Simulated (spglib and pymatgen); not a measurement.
Simulated powder pattern, Co Kα, λ = 1.79026 Å (kinematic, ideal powder, no thermal factors, no anomalous dispersion; the 14 strongest lines at most, above 1 %, up to 2θ = 90°):

| 2θ (°) | I/Imax (%) |
|---|---|
| 19.99 | 25 |
| 36.85 | 96 |
| 41.02 | 100 |
| 42.78 | 38 |
| 44.31 | 19 |
| 47.18 | 33 |
| 47.49 | 44 |
| 48.71 | 45 |
| 48.76 | 21 |
| 53.03 | 18 |
| 56.28 | 19 |
| 66.81 | 21 |
| 79.83 | 22 |
| 80.99 | 21 |

Which structure gives this pattern?
A. SmInIr, P-62m (No. 189), a = b = 7.5184 Å, c = 4.0433 Å, α = β = 90.00°, γ = 120.00°
B. SmInPt4, F-43m (No. 216), a = b = c = 7.6319 Å, α = β = γ = 90.00°
C. SmSnIr, P-62m (No. 189), a = b = 7.4001 Å, c = 4.1424 Å, α = β = 90.00°, γ = 120.00°
D. SmIn2Ir, Cmcm (No. 63), a = 4.3409 Å, b = 10.3129 Å, c = 8.0203 Å, α = β = γ = 90.00°

D, SmIn2Ir, Cmcm (No. 63), a = 4.3409 Å, b = 10.3129 Å, c = 8.0203 Å, α = β = γ = 90.00°

Other candidates: SmInPt4, DFT-relaxed, Materials Project mp-1077380; SmSnIr, DFT-relaxed, Materials Project mp-1206857; SmInIr, DFT-relaxed, Materials Project mp-21379.

The structure is the DFT-relaxed one (GGA, GGA+U or r2SCAN) of Materials Project entry mp-21853. (spglib and pymatgen; tolerance 0.01 Å.)
